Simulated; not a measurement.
# CaCl4 (built on the sites of a database entry of PbF4): from the cell to its phonons

Wanted: phonon frequencies of CaCl4 (built on the sites of a database entry of PbF4) and what follows from them.

Main program and level: unnamed code; DFT LDA, scalar-relativistic, plane waves, norm-conserving pseudopotentials.

The structure was built from a prototype and need not be the compound's stable phase.

## 1. The structure

It takes space group I4/mmm (No. 139, tetragonal). The conventional cell has a = 5.432 Å, b = 5.432 Å, c = 10.271 Å, α = 90.00°, β = 90.00°, γ = 90.00°. Nearest to Ca lie 6 Cl at 2.52 to 2.72 Å. Cl has 1 Ca at 2.52 Å nearest. Nearest to Cl lie 2 Ca at 2.72 Å. Farther neighbours and most contacts between anions are not listed.

## 2. Rough relaxation

The start is far from rest, so a relaxation with loose tolerances brings it close first.

Contents of input.yaml:

```yaml
crystal:
  lattice:
    - [-2.71607, 2.71607, 5.1354]
    - [2.71607, -2.71607, 5.1354]
    - [2.71607, 2.71607, -5.1354]
  atoms:
    - { symbol: Ca, position: [0.0, 0.0, 0.0] }
    - { symbol: Cl, position: [0.245, 0.245, 0.0] }
    - { symbol: Cl, position: [0.755, 0.755, 0.0] }
    - { symbol: Cl, position: [0.5, 0.0, 0.5] }
    - { symbol: Cl, position: [0.0, 0.5, 0.5] }
kpoints:
  mp_grid: { grid: [6, 6, 6] }
hamiltonian:
  xc: lda
  pseudopotentials: { kind: nc }
scf:
  occupations: { method: gaussian, width: 0.1 }
output:
  forces: true
  stress: true
  eigenvalues: true
relax:
  adjacent_minimum: "off"
  f_tol: 0.05
  max_steps: 80
  cell: { stress_tol: 0.5 }
```

Run with:

```console
> dft run input.yaml --threads 4 --pin off --max-ram 14336MiB --backend cpu --events-out ev --progress --plain --runs-dir out
```

Numbers of over 12 decimals in the logs are rounded to 6 here.

What it wrote:

```text
The last accepted step is kept in <dir> (removed where the run ends without a failure and the disk answers)
Engine: dft, aarch64-unknown-linux-gnu
Pseudopotentials: kind: nc
Pseudopotential: Ca, nc, valence charge 10, recommended cutoff 979.609905 eV (normal), Ca.nc.paw (PseudoDojo's, or run here from an input of PseudoDojo's: the run reads no file of this project's for it)
[...]
cell:  # Å, volume = 117.3985 Å³
    - [-2.654891, 2.654891, 4.163984]
    - [2.654891, -2.654891, 4.163984]
    - [2.654891, 2.654891, -4.163984]
  atoms:
    - { symbol: Ca, position: [0, 0, 0] }
    - { symbol: Cl, position: [0.319141, 0.319141, 0] }
    - { symbol: Cl, position: [0.680859, 0.680859, 0] }
    - { symbol: Cl, position: [0.5, 0, 0.5] }
    - { symbol: Cl, position: [0, 0.5, 0.5] }
[key lines of the parts left out:]
SCF converged after 6 iterations
Free energy (F): -2842.575548 eV
Fermi energy:    3.013894 eV
P = ⅓ Tr σ = 0.1172 GPa (1.172 kbar)
```

The job ended after 43 s (4 threads of Arm Neoverse V1, shared host; peak memory 0.84 GiB; 2.8 min of CPU time).

Step by step:

```tsv
step	energy less that of the first step (eV)	largest force component (eV/Å)	pressure (GPa)	volume (Å³)
1	0.0000	0.7431	-1.57	151.54
2	-0.3500	0.4946	-1.39	137.28
3	-0.5906	0.3791	-0.41	125.94
4	-0.7811	0.2790	0.09	119.99
5	-0.9024	0.0989	0.39	116.60
6	-0.9063	0.0007	0.12	117.40
7*	-0.9061	0.0006	0.12	117.40
```

Relaxation steps marked * repeat the geometry before them on a plane-wave basis chosen anew for their cell, so energy and pressure can jump there.

The run keeps the 16 symmetry operations that it works with, so distortions that break them were not tested.

```tsv
cell as run	before	after	change
a (Å)	6.413	5.607	-12.6 %
b (Å)	6.413	5.607	-12.6 %
c (Å)	6.413	5.607	-12.6 %
α (°)	129.89	123.47	-4.9 %
β (°)	129.89	123.47	-4.9 %
γ (°)	73.59	84.08	+14.3 %
volume (Å³/atom)	30.31	23.48	-22.5 %
```

The atoms that moved most (Å, as changes of fractional coordinates times the final cell):

```tsv
atom	dx	dy	dz	length
Cl2	0.000	0.000	0.617	0.617
Cl3	0.000	0.000	-0.617	0.617
```

The relaxed structure:

```xyz
5
Lattice="-2.6549 2.6549 4.1640 2.6549 -2.6549 4.1640 2.6549 2.6549 -4.1640" Properties=species:S:1:pos:R:3 pbc="T T T"
Ca    0.0000    0.0000    0.0000
Cl    0.0000    0.0000    2.6578
Cl    0.0000    0.0000    5.6702
Cl    0.0000    2.6549    0.0000
Cl    2.6549    0.0000    0.0000
```

This step gave:

```
pressure          : 0.1172 GPa
volume per atom   : 23.48 Å³
gap on the k-mesh : 0 eV
```

In this step the volume went from 30.31 to 23.48 Å³/atom.

## 3. Relaxation

Harmonic phonons are second derivatives at a point where the forces vanish, and they are wanted at zero stress, so atoms and cell are relaxed first.

Contents of input.yaml:

```yaml
crystal:
  lattice:
    - [-2.654890709, 2.654890709, 4.1639842603]
    - [2.654890709, -2.654890709, 4.1639842603]
    - [2.654890709, 2.654890709, -4.1639842603]
  atoms:
    - { symbol: Ca, position: [0.0, 0.0, 0.0] }
    - { symbol: Cl, position: [0.3191409469, 0.3191409469, 0.0] }
    - { symbol: Cl, position: [0.6808590531, 0.6808590531, 0.0] }
    - { symbol: Cl, position: [0.5, 0.0, 0.5] }
    - { symbol: Cl, position: [0.0, 0.5, 0.5] }
kpoints:
  mp_grid: { grid: [10, 10, 10] }
hamiltonian:
  xc: lda
  pseudopotentials: { kind: nc }
scf:
  occupations: { method: gaussian, width: 0.1 }
output:
  forces: true
  stress: true
  eigenvalues: true
  write_density: true
  write_potential: true
  elf: true
  volumetric_format: npy
relax:
  adjacent_minimum: "off"
  f_tol: 0.005
  max_steps: 80
  cell: { stress_tol: 0.05 }
```

What it wrote:

```text
[...]
Crystal: 5 atoms, lattice volume = 117.398 Å³
Basis set: ecut = 979.609905 eV, 8137 PW (Γ)
Bands: 24, of which v1, the nominal top of the filled ones, is band 19 counted from 1 (18 counted from 0)
Symmetry: 16 space group operations
[...]
k-points: 102 of 1000
[...]
SCF iter   1: F=—  HF=-2847.430856 eV  |F-HF|=—  |Δ(HF+E_count)|=         —  Δρ=8.94e-2  dr2=2.24e1  ethr=3.10e-3  ⟨swp⟩=13.9  Hψ=22077  notcnv=0
[...]
SCF iter  10: F=-2842.574414 eV  HF=-2842.574414 eV  |F-HF|=2.66e-9  |Δ(HF+E_count)|=   2.08e-8  Δρ=2.42e-6  dr2=9.47e-9  ethr=2.63e-10  ⟨swp⟩=15.5  Hψ=25084  notcnv=0
SCF 1 converged in 10 iterations: F = -2842.574414 eV  dr2 = 9.47e-9
relax step   1: F+E_penalty+E_count = -2842.57441403 eV  Δ(F+E_penalty+E_count) = +0.000e0 eV  max|allowed force component| = 4.648e-3 eV/Å  Δτ_max = 0.0000 Å  P = +0.120 GPa  Ω = 117.398 Å³  (10 SCF iters, dr2 threshold 1.00e-7 eV, accepted)
Crystal: 5 atoms, lattice volume = 117.752 Å³
Basis set: ecut = 979.609905 eV, 8153 PW (Γ)
[...]
SCF iter   5: F=-2842.574622 eV  HF=-2842.574622 eV  |F-HF|=1.89e-9  |Δ(HF+E_count)|=   2.73e-8  Δρ=5.03e-6  dr2=5.88e-8  ethr=2.03e-10  ⟨swp⟩=11.4  Hψ=23344  notcnv=0
SCF 2 converged in 5 iterations: F = -2842.574622 eV  dr2 = 5.88e-8
relax step   2: F+E_penalty+E_count = -2842.57462159 eV  Δ(F+E_penalty+E_count) = -2.076e-4 eV  max|allowed force component| = 5.163e-3 eV/Å  Δτ_max = 0.0018 Å  P = -0.013 GPa  Ω = 117.752 Å³  energy of the carried Pulay correction = -2.929e-6 eV  (5 SCF iters, dr2 threshold 7.72e-8 eV, accepted)
Crystal: 5 atoms, lattice volume = 117.729 Å³
[...]
SCF iter   5: F=-2842.574627 eV  HF=-2842.574627 eV  |F-HF|=3.37e-11  |Δ(HF+E_count)|=   1.22e-9  Δρ=3.95e-7  dr2=2.37e-10  ethr=4.38e-12  ⟨swp⟩=9.6  Hψ=16859  notcnv=0
SCF 3 converged in 5 iterations: F = -2842.574627 eV  dr2 = 2.37e-10
relax step   3: F+E_penalty+E_count = -2842.57462705 eV  Δ(F+E_penalty+E_count) = -5.460e-6 eV  max|allowed force component| = 3.343e-4 eV/Å  Δτ_max = 0.0006 Å  P = -0.003 GPa  Ω = 117.729 Å³  energy of the carried Pulay correction = -2.739e-6 eV  (5 SCF iters, dr2 threshold 1.67e-9 eV, accepted)
[...]
SCF iter  10: F=-2842.574630 eV  HF=-2842.574630 eV  |F-HF|=1.36e-12  |Δ(HF+E_count)|=  1.71e-10  Δρ=4.44e-8  dr2=1.94e-12  ethr=1.00e-12  ⟨swp⟩=7.2  Hψ=17012  notcnv=0
SCF 4 converged in 10 iterations: F = -2842.574630 eV  dr2 = 1.94e-12
relax step   4: F+E_penalty+E_count = -2842.57462982 eV  Δ(F+E_penalty+E_count) = -2.771e-6 eV  max|allowed force component| = 3.332e-4 eV/Å  Δτ_max = 0.0000 Å  P = -0.003 GPa  Ω = 117.729 Å³  stress off target by 8.70e-3 GPa  SCF on the basis re-selected at this cell (its energy is not comparable with the rows above)  (10 SCF iters)
basis re-selected at this cell: Δ(F+E_penalty+E_count) = -2.771e-6 eV, ΔP = +0.000 GPa vs the last step (what re-selecting the basis moved, of the pressure what is left beyond the Pulay correction that the steps carried, after the strain that the cell walked since its last selection, with what the two solves' SCF thresholds leave and, on support functions, any second-order correction that the steps lacked; it is no m [...]
SCF converged after 10 iterations
Free energy (F): -2842.574630 eV
[...]
Internal energy: -2842.526391 eV  (E = F + TS)
E sigma→0 (E₀):  -2842.550510 eV
Entropy (-TS):   -0.048239 eV (-9.648 meV/atom)
Fermi energy:    2.979100 eV
[...]
--- Forces (eV/Å), atoms counted from 1 ---
  atom   1  Ca    -0.00000000     0.00000000    -0.00000000
  atom   2  Cl     0.00000000     0.00000000    -0.00033315
  atom   3  Cl     0.00000000     0.00000000     0.00033315
  atom   4  Cl     0.00000000     0.00000000     0.00000000
  atom   5  Cl     0.00000000     0.00000000     0.00000000
  max |Σ_I F_I| component: 2.08e-17 eV/Å
--- Stress (GPa, compression-positive) ---
       -0.000565       0.000000       0.000000
        0.000000      -0.000565       0.000000
        0.000000       0.000000      -0.008704
  P = ⅓ Tr σ = -0.0033 GPa (-0.033 kbar)
--- Band table (eV; the first three rows and the last of 102) ---
  k-point 0: bands = [... 15 lower, 1.1928, 1.1952, 3.1224, 3.3467, 3.3467, 7.5199, 8.8664, 8.8664, ... 1 higher]
  k-point 1: bands = [... 15 lower, 1.3850, 1.7440, 3.0700, 3.1697, 3.2788, 7.7247, 8.8831, 8.9209, ... 1 higher]
  k-point 2: bands = [... 15 lower, 1.7386, 2.2754, 2.7607, 2.9262, 3.0846, 8.2617, 8.9477, 9.0743, ... 1 higher]
  k-point 101: bands = [... 15 lower, 2.0675, 2.0675, 2.4611, 3.1248, 3.1248, 7.9085, 8.3922, 8.3922, ... 1 higher]
--- Relaxed structure (3 steps of the walk, 3 accepted, 1 SCFs on fresh bases) ---
[...]
cell:  # Å, volume = 117.7293 Å³
    - [-2.659254, 2.659254, 4.162028]
    - [2.659254, -2.659254, 4.162028]
    - [2.659254, 2.659254, -4.162028]
  atoms:
    - { symbol: Ca, position: [0, 0, 0] }
    - { symbol: Cl, position: [0.319289, 0.319289, 0] }
    - { symbol: Cl, position: [0.680711, 0.680711, 0] }
    - { symbol: Cl, position: [0.5, 0, 0.5] }
    - { symbol: Cl, position: [0, 0.5, 0.5] }
```

Wall time 68 s (4 threads); peak memory 1.1 GiB.

The steps of the relaxation:

```tsv
step	energy less that of the first step (eV)	largest force component (eV/Å)	pressure (GPa)	volume (Å³)
1	0.0000	0.0046	0.12	117.40
2	-0.0002	0.0052	-0.01	117.75
3	-0.0002	0.0003	0.00	117.73
4*	-0.0002	0.0003	0.00	117.73
```

Relaxation steps marked * repeat the geometry before them on a plane-wave basis chosen anew for their cell, so energy and pressure can jump there.

Forces are held to the 16 operations that the run works with; a distortion that breaks them can't arise in this run.

```tsv
conventional cell, symmetrised	before	after	change
a (Å)	5.310	5.319	+0.2 %
b (Å)	5.310	5.319	+0.2 %
c (Å)	8.328	8.324	-0.0 %
volume (Å³/atom)	23.48	23.55	+0.3 %
```

This step gave:

| Quantity | Value |
| --- | --- |
| pressure | -0.003278 GPa |
| volume per atom | 23.55 Å³ |

Electrostatic potential energy in the ab plane of the cell as run, not the conventional one, at fractional z = 0.000, with atoms of Ca and Cl within 0.2 Å of it. With pseudopotentials it is smooth inside the atoms' cores, unlike the true potential.

Ten even steps from '0' (-114 eV) to '9' (10 eV), each cell a mean:
```
0379999999999861
5789999999999986
8899999999889998
9999999997447999
9999999995004899
9999999996104899
9999999998657999
9999999999999999
9999878999999999
9997325899999999
9996102799999999
9997313899999999
9999767999999999
7899999999999987
2589999999999873
0279999999999850
```
Columns run along a (5.6 Å; values clipped at the 3rd and 97th percentile), rows up along b (5.6 Å). Atoms in or near the plane, at fractional coordinates: Ca at (0.00, 0.00), Cl at (0.32, 0.32), Cl at (0.68, 0.68).

ELF in the ab plane of the cell as run, not the conventional one, at fractional z = 0.000, with atoms of Ca and Cl within 0.2 Å of it. It is the smooth field of the valence electrons, not physical close to the nuclei.

Values, 16 rows by 16 columns, each cell a mean:
```
0.45 0.81 0.72 0.19 0.02 0.02 0.02 0.03 0.10 0.24 0.36 0.29 0.10 0.29 0.80 0.74
0.84 0.80 0.48 0.08 0.02 0.02 0.03 0.13 0.40 0.63 0.73 0.73 0.47 0.19 0.44 0.80
0.45 0.35 0.12 0.03 0.02 0.02 0.05 0.30 0.67 0.81 0.85 0.86 0.82 0.52 0.19 0.29
0.05 0.03 0.02 0.02 0.03 0.03 0.08 0.44 0.79 0.85 0.66 0.67 0.86 0.82 0.47 0.10
0.03 0.01 0.02 0.02 0.02 0.02 0.08 0.47 0.83 0.81 0.19 0.10 0.67 0.86 0.73 0.29
0.04 0.02 0.02 0.03 0.03 0.03 0.05 0.35 0.79 0.86 0.42 0.19 0.66 0.85 0.73 0.36
0.03 0.03 0.10 0.19 0.25 0.21 0.10 0.13 0.54 0.85 0.86 0.81 0.85 0.81 0.63 0.24
0.02 0.13 0.39 0.61 0.71 0.71 0.52 0.20 0.19 0.54 0.79 0.83 0.79 0.67 0.40 0.10
0.05 0.34 0.67 0.82 0.86 0.87 0.85 0.61 0.20 0.13 0.35 0.47 0.44 0.30 0.13 0.03
0.12 0.52 0.78 0.84 0.65 0.52 0.81 0.85 0.52 0.10 0.05 0.08 0.08 0.05 0.03 0.02
0.13 0.56 0.82 0.82 0.28 0.01 0.52 0.87 0.71 0.21 0.03 0.02 0.03 0.02 0.02 0.02
0.06 0.36 0.77 0.87 0.64 0.28 0.65 0.86 0.71 0.25 0.03 0.02 0.03 0.02 0.02 0.02
0.17 0.14 0.45 0.81 0.87 0.82 0.84 0.82 0.61 0.19 0.03 0.02 0.02 0.03 0.08 0.19
0.71 0.46 0.20 0.45 0.77 0.82 0.78 0.67 0.39 0.10 0.02 0.02 0.02 0.12 0.48 0.72
0.76 0.83 0.46 0.14 0.36 0.56 0.52 0.34 0.13 0.03 0.02 0.01 0.03 0.35 0.80 0.81
0.15 0.76 0.71 0.17 0.06 0.13 0.12 0.05 0.02 0.03 0.04 0.03 0.05 0.45 0.84 0.45
```
Columns run along a (5.6 Å), rows up along b (5.6 Å). Atoms in or near the plane, at fractional coordinates: Ca at (0.00, 0.00), Cl at (0.32, 0.32), Cl at (0.68, 0.68).

Valence density in the ab plane of the cell as run, not the conventional one, at fractional z = 0.000, with atoms of Ca and Cl within 0.2 Å of it. It is the smooth field of the valence electrons, not physical close to the nuclei.

Ten even steps from '0' (0.0 e/Å³) to '9' (4.5 e/Å³), each cell a mean:
```
9820000000000049
6310000000000014
1000000001221000
0000000012333100
0000000013213200
0000000013223200
0000000001332100
0000000000111000
0001221000000000
0002333100000000
0013203200000000
0012323200000000
0001232100000000
2100110000000012
9510000000000038
5920000000000169
```
Columns run along a (5.6 Å), rows up along b (5.6 Å). Atoms in or near the plane, at fractional coordinates: Ca at (0.00, 0.00), Cl at (0.32, 0.32), Cl at (0.68, 0.68).

In this step the volume went from 23.48 to 23.55 Å³/atom.

## 4. Relaxing to small forces for the phonons

Phonons need a cell at rest on their own settings, so the relaxation is repeated with tight tolerances on forces and stress on the k mesh and occupations of the first response run.

Contents of input.yaml:

```yaml
crystal:
  lattice:
    - [-2.6592541693, 2.6592541693, 4.1620275582]
    - [2.6592541693, -2.6592541693, 4.1620275582]
    - [2.6592541693, 2.6592541693, -4.1620275582]
  atoms:
    - { symbol: Ca, position: [0.0, 0.0, 0.0] }
    - { symbol: Cl, position: [0.3192887652, 0.3192887652, 0.0] }
    - { symbol: Cl, position: [0.6807112348, 0.6807112348, 0.0] }
    - { symbol: Cl, position: [0.5, 0.0, 0.5] }
    - { symbol: Cl, position: [0.0, 0.5, 0.5] }
kpoints:
  mp_grid: { grid: [12, 12, 12] }
hamiltonian:
  xc: lda
  pseudopotentials: { kind: nc }
scf:
  occupations: { method: methfessel_paxton, width: 0.2 }
output:
  forces: true
  stress: true
  eigenvalues: true
relax:
  adjacent_minimum: "off"
  f_tol: 0.001
  max_steps: 60
  cell: { stress_tol: 0.01 }
```

What it wrote:

```text
[...]
Crystal: 5 atoms, lattice volume = 117.729 Å³
Basis set: ecut = 979.609905 eV, 8153 PW (Γ)
Bands: 24, of which v1, the nominal top of the filled ones, is band 19 counted from 1 (18 counted from 0)
Symmetry: 16 space group operations
[...]
k-points: 163 of 1728
[...]
--- Relaxed structure (2 steps of the walk, 2 accepted, 1 SCFs on fresh bases) ---
[...]
cell:  # Å, volume = 117.6835 Å³
    - [-2.658667, 2.658667, 4.162243]
    - [2.658667, -2.658667, 4.162243]
    - [2.658667, 2.658667, -4.162243]
  atoms:
    - { symbol: Ca, position: [0, 0, 0] }
    - { symbol: Cl, position: [0.319235, 0.319235, 0] }
    - { symbol: Cl, position: [0.680765, 0.680765, 0] }
    - { symbol: Cl, position: [0.5, 0, 0.5] }
    - { symbol: Cl, position: [0, 0.5, 0.5] }
[key lines of the parts left out:]
SCF converged after 10 iterations
Free energy (F): -2842.559388 eV
Fermi energy:    2.979544 eV
P = ⅓ Tr σ = 0.0019 GPa (0.019 kbar)
```

Elapsed: 85 s, on 4 threads; peak memory 1.3 GiB; 5.6 min of CPU time.

Little changed from the start: no atom moved by 0.005 Å and no cell edge by 0.1 %.

This step gave:

- pressure: 0.001887 GPa
- volume per atom: 23.54 Å³

The largest force component left is 0.82 meV/Å and the pressure is 0.002 GPa, within the tolerances set. The cell now holds 23.54 Å³/atom.

[end of part 1 of 2]

[Logs are printed without paths, hosts, clocks, repeated set-up lines and the standing remarks that a program may print on its own settings, such as how far it seeks lower states.]

[Hosts, paths, dates, database ids (printed as entryN), source tags and the programs' standing remarks are cut or masked in the printed files.]
